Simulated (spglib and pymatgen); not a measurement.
Film: Ce2Zn4Ru, P4/nmm, origin choice 1 (No. 129), a = b = 7.1445 Å, c = 5.1744 Å, α = β = γ = 90.00°.

Substrate: SrTiO3, Pm-3m (No. 221), a = b = c = 3.9127 Å, α = β = γ = 90.00°; face (001).

**Question.** How well do low-index faces of Ce2Zn4Ru match SrTiO3 (001)? Give a small common cell within about 3 % in length and 1 % in angle.

**Answer.** This is not unique; one that fits is lattice matching after Zur and McGill, cells up to 250 Å², about 3 % in length and 1 % in angle, strain as put on the film; geometry alone, chemistry at the interface ignored.

```csv
film face,film meshes,substrate meshes,area (Å²),side 1 (Å),side 2 (Å),angle (°),strain 1 (%),strain 2 (%)
(001),4,13,199.0,14.11,14.11,90.0,-1.3,-1.3
(100),none,–,–,–,–,–,–,–
(110),none,–,–,–,–,–,–,–
(101),none,–,–,–,–,–,–,–
```

SrTiO3: Structure: Materials Project mp-5229, relaxed with DFT.

Structure: Materials Project mp-606377, relaxed with DFT. By spglib and pymatgen, symprec 0.01 Å.
